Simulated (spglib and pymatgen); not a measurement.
Tm$_{2}$InCu$_{2}$: a form to analyse

```yaml
crystal:
  lattice:
    - [7.35773, 0.00000, 0.00000]
    - [0.00000, 7.35773, 0.00000]
    - [0.00000, 0.00000, 3.70712]
  atoms:
    - { symbol: Tm, position: [0.67087, 0.17087, 0.50000] }
    - { symbol: Tm, position: [0.32913, 0.82913, 0.50000] }
    - { symbol: Tm, position: [0.82913, 0.67087, 0.50000] }
    - { symbol: Tm, position: [0.17087, 0.32913, 0.50000] }
    - { symbol: In, position: [0.50000, 0.50000, 0.00000] }
    - { symbol: In, position: [0.00000, 0.00000, 0.00000] }
    - { symbol: Cu, position: [0.12089, 0.62089, 0.00000] }
    - { symbol: Cu, position: [0.87911, 0.37911, 0.00000] }
    - { symbol: Cu, position: [0.37911, 0.12089, 0.00000] }
    - { symbol: Cu, position: [0.62089, 0.87911, 0.00000] }
```

Problem. Give the reciprocal lattice vectors (with 2π) and the volume of the Brillouin zone.

Solution. rows in 1/Å:
```
0.8540  0.0000  0.0000
0.0000  0.8540  0.0000
0.0000  0.0000  1.6949
```

Zone volume 1.236 Å⁻³.

Problem. Reduce the Γ-centred 5×5×9 Monkhorst–Pack mesh by symmetry and time reversal: how many points are left?

Solution. 30 of 225.

Structure: Materials Project mp-1078916, relaxed with DFT. (spglib and pymatgen; tolerance 0.01 Å.)
